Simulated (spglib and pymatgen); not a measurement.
**LaNi$_{5}$H$_{7}$ structure problem**

```yaml
crystal:
  lattice:
    - [5.32039, 0.00000, 0.00000]
    - [-2.66020, 4.60759, 0.00000]
    - [0.00000, 0.00000, 8.64433]
  atoms:
    - { symbol: La, position: [0.00000, 0.00000, 0.98002] }
    - { symbol: La, position: [0.00000, 0.00000, 0.48002] }
    - { symbol: Ni, position: [0.49913, 0.99827, 0.74931] }
    - { symbol: Ni, position: [0.50087, 0.49913, 0.24931] }
    - { symbol: Ni, position: [0.00173, 0.50087, 0.74931] }
    - { symbol: Ni, position: [0.50087, 0.00173, 0.24931] }
    - { symbol: Ni, position: [0.49913, 0.50087, 0.74931] }
    - { symbol: Ni, position: [0.99827, 0.49913, 0.24931] }
    - { symbol: Ni, position: [0.66667, 0.33333, 0.99371] }
    - { symbol: Ni, position: [0.33333, 0.66667, 0.49371] }
    - { symbol: Ni, position: [0.66667, 0.33333, 0.51866] }
    - { symbol: Ni, position: [0.33333, 0.66667, 0.01866] }
    - { symbol: H, position: [0.49345, 0.98689, 0.94071] }
    - { symbol: H, position: [0.50655, 0.49345, 0.44071] }
    - { symbol: H, position: [0.01311, 0.50655, 0.94071] }
    - { symbol: H, position: [0.50655, 0.01311, 0.44071] }
    - { symbol: H, position: [0.49345, 0.50655, 0.94071] }
    - { symbol: H, position: [0.98689, 0.49345, 0.44071] }
    - { symbol: H, position: [0.66667, 0.33333, 0.17765] }
    - { symbol: H, position: [0.33333, 0.66667, 0.67765] }
    - { symbol: H, position: [0.84649, 0.69298, 0.72522] }
    - { symbol: H, position: [0.15351, 0.84649, 0.22522] }
    - { symbol: H, position: [0.30702, 0.15351, 0.72522] }
    - { symbol: H, position: [0.15351, 0.30702, 0.22522] }
    - { symbol: H, position: [0.84649, 0.15351, 0.72522] }
    - { symbol: H, position: [0.69298, 0.84649, 0.22522] }
```

Question: Convert this structure to an XYZ file.

Answer: 
```xyz
26
Lattice="5.3204 0.0000 0.0000 -2.6602 4.6076 0.0000 0.0000 0.0000 8.6443" Properties=species:S:1:pos:R:3 pbc="T T T"
La     0.0000     0.0000     8.4716
La     0.0000     0.0000     4.1495
Ni     0.0000     4.5996     6.4773
Ni     1.3370     2.2998     2.1551
Ni    -1.3232     2.3078     6.4773
Ni     2.6602     0.0080     2.1551
Ni     1.3232     2.3078     6.4773
Ni     3.9834     2.2998     2.1551
Ni     2.6602     1.5359     8.5900
Ni     0.0000     3.0717     4.2678
Ni     2.6602     1.5359     4.4835
Ni     0.0000     3.0717     0.1613
H      0.0000     4.5472     8.1318
H      1.3824     2.2736     3.8096
H     -1.2778     2.3340     8.1318
H      2.6602     0.0604     3.8096
H      1.2778     2.3340     8.1318
H      3.9380     2.2736     3.8096
H      2.6602     1.5359     1.5357
H      0.0000     3.0717     5.8578
H      2.6602     3.1930     6.2690
H     -1.4351     3.9003     1.9469
H      1.2251     0.7073     6.2690
H      0.0000     1.4146     1.9469
H      4.0953     0.7073     6.2690
H      1.4351     3.9003     1.9469
```

Structure: Materials Project mp-23671, relaxed with DFT. Worked out with spglib and pymatgen to 0.01 Å.
